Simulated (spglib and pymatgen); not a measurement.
```cif
data_Cl2Nb2O16Pb4Se4
_chemical_formula_sum 'Nb2 Pb4 Se4 Cl2 O16'
_space_group_name_H-M_alt 'P21'
_space_group_IT_number 4
_space_group_name_Hall 'P 2yb'
_cell_length_a 8.75776
_cell_length_b 5.50400
_cell_length_c 10.99776
_cell_angle_alpha 90.000
_cell_angle_beta 112.277
_cell_angle_gamma 90.000
loop_
_atom_site_label
_atom_site_type_symbol
_atom_site_symmetry_multiplicity
_atom_site_Wyckoff_symbol
_atom_site_fract_x
_atom_site_fract_y
_atom_site_fract_z
_atom_site_occupancy
Nb1 Nb 2 a 0.65880 0.98300 0.06760 1
Pb1 Pb 2 a 0.18530 0.93340 0.20380 1
Pb2 Pb 2 a 0.30850 0.47750 0.51730 1
Se1 Se 2 a 0.88310 0.48450 0.20160 1
Se2 Se 2 a 0.48410 0.48910 0.27330 1
Cl1 Cl 2 a 0.13890 0.00450 0.45220 1
O1 O 2 a 0.17470 0.19780 0.92870 1
O2 O 2 a 0.87620 0.21290 0.11580 1
O3 O 2 a 0.08940 0.53600 0.26580 1
O4 O 2 a 0.56060 0.21420 0.63080 1
O5 O 2 a 0.42100 0.23650 0.33550 1
O6 O 2 a 0.31920 0.55380 0.12890 1
O7 O 2 a 0.53110 0.28900 0.03650 1
O8 O 2 a 0.32680 0.42310 0.76690 1
```

Task: How many optical modes are there at Γ, of which symmetry, and which show in IR and Raman spectra?

Result: Point group 2, 28 atoms in the primitive cell, 84 modes. Γ = 42A + 42B. Acoustic: A + 2B. IR active: 41A + 40B. Raman active: 41A + 40B. Silent: none. (Labels as in phonopy's character tables, standard setting.)

Coordinates from mp-1193560 of the Materials Project (computed, not measured). (spglib and pymatgen; tolerance 0.01 Å.)
